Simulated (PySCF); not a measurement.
A structure optimised at PBE0-D3(BJ)/def2-SVP, used in a PySCF frequency run:

```xyz
7

Mo     0.0000     0.0000     0.1239
N      0.0000     0.0000     1.7932
H      0.0000     0.0000     2.8122
F      1.7984     0.0000    -0.2989
F     -1.7984     0.0000    -0.2989
Cl     0.0000     2.2254    -0.4468
Cl     0.0000    -2.2254    -0.4468
```
Charge 0, spin multiplicity 1.

Task: Write its SMILES, formula and point group.

Result: [NH]=[Mo]([F])([F])([Cl])[Cl], Cl2F2HMoN, C2v

Task: What are its rotational constants (standard atomic weights)?

Result: 2.5934, 1.1944, 1.0662 GHz
